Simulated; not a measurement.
Space group P-6m2 (No. 187); a = b = 3.6107 Å, c = 3.3054 Å, α = β = 90.00°, γ = 120.00°

```json
[
 {"atom": "Mg", "site": "1a", "symmetry": "-6m2", "x": "0.0000", "y": "0.0000", "z": "0.0000"},
 {"atom": "S", "site": "1f", "symmetry": "-6m2", "x": "0.6667", "y": "0.3333", "z": "0.5000"}
]
```

In a 2×2×2 supercell of the conventional cell, repeated periodically, the Mg atom at (0.0000, 0.0000, 0.0000) of the first cell is removed; no atom relaxes.

Which space group has the crystal after this change?

Hexagonal, point group -6m2 (order 12, from 12), Pearson symbol hP15. (No energy is implied.) Sites in one of the equivalent settings:

Space group P-6m2 (No. 187); a = b = 7.2214 Å, c = 6.6108 Å, α = β = 90.00°, γ = 120.00°

```json
[
 {"atom": "Mg", "site": "1b", "symmetry": "-6m2", "x": "0.0000", "y": "0.0000", "z": "0.5000"},
 {"atom": "Mg", "site": "3j", "symmetry": "mm2", "x": "0.0000", "y": "0.5000", "z": "0.0000"},
 {"atom": "Mg", "site": "3k", "symmetry": "mm2", "x": "0.5000", "y": "0.5000", "z": "0.5000"},
 {"atom": "S", "site": "6n", "symmetry": ".m.", "x": "0.3333", "y": "0.1667", "z": "0.2500"},
 {"atom": "S", "site": "2h", "symmetry": "3m.", "x": "0.3333", "y": "0.6667", "z": "0.2500"}
]
```

Relaxed structure: PBE, not spin-polarised, no dispersion term. These elements were put into this structure type; it need not be a real phase. Analysis: spglib and pymatgen, 0.01 Å.
